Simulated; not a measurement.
DFT, PBE, plane waves, its soft PAW files of 3 December: La3(GePd)4, supercell, atoms displaced (from the phase in space group 71, mp-22729) (Ge4Pd4La3), 11 atoms. Basis and mesh were picked for this test and aren't claimed converged.

```json
{
 "cell": "12.94, 12.94, 12.94 Å; 161.1, 160.4, 27.4°",
 "distance_to_the_nearest_atom": "2.45 to 3.24 Å",
 "task": "single point",
 "k mesh": "4×4×6",
 "hamiltonian.xc": "pbe",
 "kind_of_files": "paw",
 "scf.occupations.method": "fermi_dirac",
 "scf.occupations.width": "0.05 eV",
 "output.forces": "true",
 "binding of workers (--pin)": "off",
 "k-point pools (--kpoint-pools)": "1",
 "memory maximum (--max-ram)": "8GiB",
 "accuracy": "medium (default)",
 "basis.precision": "auto (default)",
 "basis.xc_grid": "2 (default)",
 "scf.eigensolver.kind": "auto (default)",
 "scf.convergence.dr2_threshold": "2.35074e-07 (default)",
 "scf.lower_state_search": "light (default)",
 "k-points after symmetry": "52",
 "bands_at_the_start": "92",
 "electrons": "161",
 "plane waves at Γ": "4595",
 "cutoff (eV)": "420",
 "FFT grid": "30×30×90",
 "symmetry_operations": "1"
}
```

One run each.

All on 4 threads. Base settings, kept where nothing else is said: scf.mixing.algorithm = auto (default), scf.mixing.preconditioner = auto (default), scf.algorithm = auto (default) (scf.mixing.beta, scf.mixing.ndim, scf.mixing.q_tf not set). The settings tried:…
- scf.mixing.preconditioner = local_kerker
- scf.mixing.algorithm = broyden, scf.mixing.preconditioner = kerker, scf.mixing.q_tf = 0.5 1/Å
- scf.mixing.algorithm = broyden, scf.mixing.preconditioner = none
- scf.mixing.preconditioner = kerker_dos
- scf.mixing.preconditioner = kerker
- scf.algorithm = direct_min
- scf.mixing.algorithm = broyden, scf.mixing.preconditioner = kerker
- scf.mixing.preconditioner = ldos
- scf.mixing.algorithm = anderson, scf.mixing.ndim = 16
- scf.mixing.preconditioner = none
- scf.mixing.algorithm = broyden, scf.mixing.preconditioner = kerker, scf.mixing.q_tf = 1.5 1/Å
- scf.mixing.ndim = 4
- scf.mixing.algorithm = broyden, scf.mixing.beta = 1
- scf.mixing.algorithm = broyden
- scf.mixing.algorithm = anderson, scf.mixing.ndim = 1
- scf.mixing.preconditioner = resta
- scf.mixing.algorithm = broyden, scf.mixing.beta = 0.3
- scf.mixing.ndim = 16
- scf.mixing.algorithm = anderson, scf.mixing.ndim = 4
- scf.mixing.algorithm = msr1
- scf.mixing.algorithm = broyden, scf.mixing.beta = 0.1
- scf.mixing.algorithm = anderson
- the base settings
- scf.mixing.algorithm = broyden, scf.mixing.beta = 0.7

Task: Predict which of these converge in the fewest SCF iterations (all cycles of the run, searches included).

Result: Fewest SCF iterations (all cycles of the run, searches included), with those close behind: scf.algorithm = direct_min (12); the base settings (15); scf.mixing.algorithm = broyden (15); scf.mixing.algorithm = broyden, scf.mixing.preconditioner = kerker (15); scf.mixing.ndim = 16 (15). Most among those that reach the base run's result: scf.mixing.algorithm = broyden, scf.mixing.preconditioner = none (40). All converged.

| setting | SCF iterations (all cycles of the run, searches included) | applications of H to a band | end |
|---|---|---|---|
| scf.algorithm = direct_min | 12 | 974955 | converged |
| the base settings | 15 | 266662 | converged |
| scf.mixing.algorithm = broyden | 15 | 263154 | converged |
| scf.mixing.algorithm = broyden, scf.mixing.preconditioner = kerker | 15 | 263154 | converged |
| scf.mixing.ndim = 16 | 15 | 261658 | converged |
| scf.mixing.algorithm = anderson | 16 | 281639 | converged |
| scf.mixing.algorithm = anderson, scf.mixing.ndim = 16 | 16 | 277915 | converged |
| scf.mixing.ndim = 4 | 16 | 266133 | converged |
| scf.mixing.algorithm = msr1 | 17 | 291785 | converged |
| scf.mixing.preconditioner = kerker | 17 | 291785 | converged |
| scf.mixing.preconditioner = ldos | 17 | 344486 | converged |
| scf.mixing.algorithm = broyden, scf.mixing.beta = 0.7 | 17 | 293943 | converged |
| scf.mixing.preconditioner = local_kerker | 18 | 358405 | converged |
| scf.mixing.preconditioner = kerker_dos | 18 | 281705 | converged |
| scf.mixing.algorithm = anderson, scf.mixing.ndim = 4 | 18 | 291332 | converged |
| scf.mixing.algorithm = broyden, scf.mixing.beta = 1 | 20 | 345764 | converged |
| scf.mixing.algorithm = broyden, scf.mixing.preconditioner = kerker, scf.mixing.q_tf = 1.5 1/Å | 21 | 346349 | converged |
| scf.mixing.algorithm = broyden, scf.mixing.beta = 0.3 | 23 | 366577 | converged |
| scf.mixing.preconditioner = none | 25 | 626408 | converged |
| scf.mixing.preconditioner = resta | 25 | 626408 | converged |
| scf.mixing.algorithm = broyden, scf.mixing.beta = 0.1 | 26 | 321172 | converged |
| scf.mixing.algorithm = broyden, scf.mixing.preconditioner = kerker, scf.mixing.q_tf = 0.5 1/Å | 26 | 638096 | converged |
| scf.mixing.algorithm = anderson, scf.mixing.ndim = 1 | 35 | 339314 | converged |
| scf.mixing.algorithm = broyden, scf.mixing.preconditioner = none | 40 | 807296 | converged |

An iteration's cost differs between solvers, so these counts don't give the time.

Keys are those of the program.
